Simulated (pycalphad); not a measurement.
CALPHAD calculation (pycalphad, COST 507 light-alloy database (1999)), 1 atm. These are 1990s assessments: newer ones move some temperatures and phases. Amounts are mole fractions of atoms.

**Question.** Give the equilibrium state of Ti-84.71Fe (wt.%) at 1390 K.

**Answer.** LAVES_C14, fraction 0.527, with 76.1 Fe wt.%; bcc, fraction 0.473, with 94.0 Fe wt.%.

**Question.** Give the equilibrium state of Ti-84.71Fe (wt.%) at 1590 K.

**Answer.** liquid, fraction 0.944, with 85.3 Fe wt.%; LAVES_C14, fraction 0.056, with 75.3 Fe wt.%.

Database names, with the compositions (at.%) that they take in these runs: LAVES_C14: Fe 67-73 Ti 27-33.
